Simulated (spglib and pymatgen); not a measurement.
Space group Pmmm (No. 47); a = 3.970 Å, b = 5.629 Å, c = 7.964 Å, α = β = γ = 90.00°

```json
[
 {"atom": "Sm", "site": "2t", "symmetry": "mm2", "x": "0.5000", "y": "0.5000", "z": "0.2532"},
 {"atom": "Sm", "site": "1c", "symmetry": "mmm", "x": "0.0000", "y": "0.0000", "z": "0.5000"},
 {"atom": "Dy", "site": "1a", "symmetry": "mmm", "x": "0.0000", "y": "0.0000", "z": "0.0000"},
 {"atom": "S", "site": "1g", "symmetry": "mmm", "x": "0.0000", "y": "0.5000", "z": "0.5000"},
 {"atom": "S", "site": "2s", "symmetry": "mm2", "x": "0.5000", "y": "0.0000", "z": "0.2415"},
 {"atom": "S", "site": "1e", "symmetry": "mmm", "x": "0.0000", "y": "0.5000", "z": "0.0000"}
]
```

Question: Which reflections appear in the electron diffraction pattern down [110]?

Answer: one of each Friedel pair, out to 0.92 1/Å (kinematic intensities, thin crystal, no double diffraction; above 0.5 % of the strongest):

```csv
hkl,g (1/Å),d (Å),I (%)
1 -1 0,0.308,3.244,34
004,0.502,1.991,100
1 -1 4,0.589,1.697,14
1 -1 -4,0.589,1.697,14
2 -2 0,0.616,1.622,67
2 -2 4,0.795,1.258,37
2 -2 -4,0.795,1.258,37
3 -3 0,0.925,1.081,6.5
```

The structure is the DFT-relaxed one (GGA, GGA+U or r2SCAN) of Materials Project entry mp-1219136. Worked out with spglib and pymatgen to 0.01 Å.
